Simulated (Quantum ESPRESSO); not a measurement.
K3ScCl6, space group Fm-3m (No. 225):

```
K3ScCl6
1.0
    0.00000     5.46246     5.46246
    5.46246     0.00000     5.46246
    5.46246     5.46246     0.00000
K Sc Cl
3 1 6
Direct
  0.75000   0.75000   0.75000
  0.25000   0.25000   0.25000
  0.50000   0.50000   0.50000
  0.00000   0.00000   0.00000
  0.77183   0.22817   0.22817
  0.22817   0.77183   0.77183
  0.22817   0.77183   0.22817
  0.77183   0.22817   0.77183
  0.22817   0.22817   0.77183
  0.77183   0.77183   0.22817
```
Geometry: a computed entry of the Materials Project; it was not checked against measured cells. It is K3ScCl6 in Fm-3m; whether this form has been observed was not checked. Stability against distortions was not tested. The run has no spin polarisation.

```csv
site,Wyckoff letter,site symmetry
K1,c,-43m
K2,b,m-3m
Sc,a,m-3m
Cl,e,4mm
```

Cores are frozen. Against all-electron runs on small test molecules, this scheme's |Vzz| missed by −3 to −9 % on Cl.

Task: Where does symmetry force the field gradient to vanish or to be axial, and what does PBE PAW (JTH datasets; density from pw.x of a modified build of Quantum ESPRESSO, gradients reconstructed from it by a script) give?

Result: 
| site | by symmetry | Vzz (a.u.) | η_Q |
|---|---|---|---|
| K1 | vanishes (cubic site) | 0 | – |
| K2 | vanishes (cubic site) | 0 | – |
| Sc | vanishes (cubic site) | 0 | – |
| Cl | axial, η = 0 (an axis of order 3 or more) | 0.462 | 0.00 |
